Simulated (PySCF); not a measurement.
BrH₃O₃Si. Atoms are numbered in the order given.

```xyz
8

O      0.1922    -2.0155    -0.5683
Si    -0.5260    -0.6723     0.0790
O     -0.8466    -0.9364     1.6811
O     -1.9411    -0.3651    -0.7226
Br     0.8588     1.0972    -0.1292
H      0.5158    -1.9145    -1.4805
H     -0.0640    -1.0089     2.2549
H     -2.3815     0.4689    -0.4828
```

Geometry: PBE-D3(BJ)/def2-SVP. One conformer was computed; it need not be the lowest.

The numbers are results of PBE/def2-TZVP in PySCF, not measurements.

Isolated molecule, no solvent.

```
Property                                                                                                        Value
---------------------------------------------------------------------------------------------  ----------------------
total energy                                                                                      -3090.67972 hartree
highest occupied level                                                                                       -7.24 eV
lowest empty level                                                                                           -0.90 eV
orbital gap                                                                                                   6.34 eV
dipole moment                                                                                                  0.73 D
quadrupole, principal values (traceless, Buckingham form, about the centre of nuclear charge)  -10.87, 5.39, 5.48 D·Å
mean static polarisability                                                                       54.6 bohr³ (8.09 Å³)
polarisability, principal values                                                               50.1, 50.1, 63.5 bohr³
```
